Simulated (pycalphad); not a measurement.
Source of the numbers: pycalphad with the COST 507 light-alloy database (1999); pressure 1 atm. These are 1990s assessments: newer ones move some temperatures and phases. Diffusion is slow at the low end, where real alloys seldom reach equilibrium.

Task: How does the equilibrium phase assembly of Cu-3.474Ni (wt.%) change on cooling from 1677 °C to 227 °C?

Result: 
```csv
T (°C),phases above,phases below
1107.3,LIQUID,FCC_A1 + LIQUID
1099.6,FCC_A1 + LIQUID,FCC_A1
```
Changes were sought between steps of 50 K, so a narrower field can be missed.

FCC_A1 is fcc.
